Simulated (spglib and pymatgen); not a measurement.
**Tb₃Si₂S₈I: one structure**

```
CELL_PARAMETERS angstrom
      7.88529    -3.84229     0.00000
      7.88529     3.84229     0.00000
     -1.68879     0.00000    10.56131
ATOMIC_POSITIONS crystal
  Tb 0.67220 0.92440 0.81910
  Tb 0.32780 0.07560 0.18090
  Tb 0.07560 0.32780 0.68090
  Tb 0.92440 0.67220 0.31910
  Tb 0.38830 0.61170 0.75000
  Tb 0.61170 0.38830 0.25000
  Si 0.37970 0.30370 0.47460
  Si 0.62030 0.69630 0.52540
  Si 0.69630 0.62030 0.02540
  Si 0.30370 0.37970 0.97460
  S  0.85070 0.71490 0.58720
  S  0.14930 0.28510 0.41280
  S  0.28510 0.14930 0.91280
  S  0.71490 0.85070 0.08720
  S  0.44980 0.25520 0.67050
  S  0.55020 0.74480 0.32950
  S  0.74480 0.55020 0.82950
  S  0.25520 0.44980 0.17050
  S  0.73070 0.40470 0.53490
  S  0.26930 0.59530 0.46510
  S  0.59530 0.26930 0.96510
  S  0.40470 0.73070 0.03490
  S  0.10500 0.60820 0.85410
  S  0.89500 0.39180 0.14590
  S  0.39180 0.89500 0.64590
  S  0.60820 0.10500 0.35410
  I  0.98220 0.01780 0.75000
  I  0.01780 0.98220 0.25000
```

Convert this structure to an XYZ file.


```xyz
28
Lattice="7.8853 -3.8423 0.0000 7.8853 3.8423 0.0000 -1.6888 0.0000 10.5613" Properties=species:S:1:pos:R:3 pbc="T T T"
Tb    11.2064     0.9690     8.6508
Tb     2.8754    -0.9690     1.9105
Tb     2.0310     0.9690     7.1912
Tb    12.0508    -0.9690     3.3701
Tb     6.6187     0.8584     7.9210
Tb     7.4631    -0.8584     2.6403
Si     4.5873    -0.2920     5.0124
Si     9.4945     0.2920     5.5489
Si    10.3389    -0.2920     0.2683
Si     3.7429     0.2920    10.2931
S     11.3536    -0.5218     6.2016
S      2.7282     0.5218     4.3597
S      1.8838    -0.5218     9.6404
S     12.1979     0.5218     0.9209
S      4.4268    -0.7477     7.0814
S      9.6550     0.7477     3.4800
S      8.8106    -0.7477     8.7606
S      5.2712     0.7477     1.8007
S      8.0496    -1.2526     5.6492
S      6.0322     1.2526     4.9121
S      5.1878    -1.2526    10.1927
S      8.8940     1.2526     0.3686
S      4.1814     1.9334     9.0204
S      9.9004    -1.9334     1.5409
S      9.0560     1.9334     6.8216
S      5.0258    -1.9334     3.7398
I      6.6187    -3.7055     7.9210
I      7.4631     3.7055     2.6403
```

Structure: Materials Project mp-560853, relaxed with DFT. By spglib and pymatgen, symprec 0.01 Å.
